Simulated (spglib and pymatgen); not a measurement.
Rb2ScTlF6: one structure

A powder of Rb₂ScTlF₆ is cubic.

Simulated powder pattern, Cu Kα1, λ = 1.54056 Å (kinematic, ideal powder, no thermal factors, no anomalous dispersion; the 18 strongest lines at most, above 1 %, up to 2θ = 90°):

```csv
2θ (°),I/Imax (%)
16.32,22
18.87,11
26.81,100
31.54,24
38.27,36
41.86,16
43.00,4.1
47.34,40
50.41,7.3
55.24,22
58.00,6.9
62.44,21
65.01,3.4
69.19,7.0
71.64,3.9
75.65,23
78.02,7.0
88.12,11
```

Task: Assign Miller indices and find the cell.

Result: With 1/d² = (h² + k² + l²)/a², the values of sin²θ stand in the ratios 3 : 4 : 8 : 11 : 16 : 19 : 20 : 24 : 27 : 32 : 35 : 40 : 43 : 48 : 51 : 56 : 59 : 72. Centring F, a = 9.3991 Å, b = 9.3991 Å, c = 9.3991 Å, α = 90.00°, β = 90.00°, γ = 90.00°. Lines: 16.32° (111), 18.87° (200), 26.81° (220), 31.54° (311), 38.27° (400), 41.86° (331), 43.00° (420), 47.34° (422), 50.41° (333)+(511), 55.24° (440), 58.00° (531), 62.44° (620), 65.01° (533), 69.19° (444), 71.64° (711)+(551), 75.65° (642), 78.02° (731)+(553), 88.12° (822)+(660). The structure behind the pattern has space group Fm-3m (No. 225); the lines alone need not fix it.

Coordinates from mp-1113855 of the Materials Project (computed, not measured). (spglib and pymatgen; tolerance 0.01 Å.)
